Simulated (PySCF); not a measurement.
Constitutional and geometric isomers with formula C2H3BO. Isolated molecules, 0 K electronic values unless said otherwise. One relaxed conformer stands for each flexible species; it need not be the lowest. Strings in code marks are SMILES.

Computed with PySCF 2.14.0 with PBE-D3(BJ)/def2-TZVP. All candidates: neutral, multiplicity 1. Excitations are Tamm–Dancoff values on a coarser integration grid. The basis has no diffuse functions, so Rydberg states are missing or too high.

```json
{
 "LUMO": "-3.22 eV",
 "S1 excitation (TDA)": "3.20 eV",
 "HOMO": "-6.16 eV"
}
```

Q: Which member has these values?
A) `C=BC=O`
B) `[H]/B=C1\CO1`
C) `BOC#C`
D) `C=C=BO`

A: A, `C=BC=O`. The others give `BOC#C`: -2.40 eV, 4.31 eV, -6.64 eV; `[H]/B=C1\CO1`: -3.15 eV, 1.89 eV, -4.95 eV; `C=C=BO`: -2.62 eV, 2.20 eV, -4.69 eV
